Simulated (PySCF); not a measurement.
C3H3BrF2, SMILES F/C(=C(/F)C)Br. Coordinates come from a B3LYP-D3(BJ)/def2-SVP optimisation.

Calculation: B3LYP-D3(BJ)/def2-SVP (PySCF).

Harmonic wavenumbers (cm⁻¹): 139, 170, 171, 314, 343, 361, 486, 536, 626, 925, 1038, 1046, 1216, 1303, 1405, 1445, 1449, 1787, 3032, 3099, 3164. Rotational constants (GHz): 4.134, 1.441, 1.076; symmetry number 1.

Work out the zero-point energy and the ideal-gas rigid-rotor harmonic-oscillator thermochemistry at 298.15 K and 1 atm.

ZPE = ½ Σ hcν = ½ × 24055 cm⁻¹ = 34.39 kcal/mol. H − E(el) = 39.11 kcal/mol. Entropy in cal/(mol K): translation 41.06, rotation 28.31, vibration 13.42, total 82.79. G − E(el) = 14.42 kcal/mol. Cp = 23.63 cal/(mol K). Modes under 150 cm⁻¹ make the vibrational entropy uncertain.
